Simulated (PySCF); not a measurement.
Gas-phase reaction: 2 GaCl + Br2 = 2 GaBr + 2 Cl

Method: PySCF energies (xtb for GFN2) plus ideal-gas RRHO corrections (1 bar). † marks an energy on the PBE0/def2-TZVP geometry and frequencies; other levels use their own. MP2 and CCSD(T) freeze the core. Open shells (unrestricted): Cl (multiplicity 2); the rest are closed-shell singlets. GFN2 has no spin-polarisation term. Spin-orbit splitting is ignored; it lowers the true energy and changes the entropy of Cl. Br, Ga: all electrons, no relativistic terms. MP2 isn't extrapolated to the basis-set limit. CCSD(T) isn't extrapolated to the basis-set limit.

```json
[
 {"level": "CCSD(T)/def2-SVP†", "ΔH°(298 K), kJ": "240"},
 {"level": "GFN2-xTB", "ΔH°(298 K), kJ": "372"},
 {"level": "M06-2X/def2-TZVP†", "ΔH°(298 K), kJ": "(withheld)"},
 {"level": "MP2/def2-SVP†", "ΔH°(298 K), kJ": "247"},
 {"level": "MP2/def2-TZVPP†", "ΔH°(298 K), kJ": "(withheld)"},
 {"level": "LDA/def2-TZVP†", "ΔH°(298 K), kJ": "(withheld)"}
]
```

Q: Some entries are withheld; supply them.

A: 
- M06-2X/def2-TZVP†, ΔH°(298 K), kJ: 306
- MP2/def2-TZVPP†, ΔH°(298 K), kJ: 302
- LDA/def2-TZVP†, ΔH°(298 K), kJ: 401
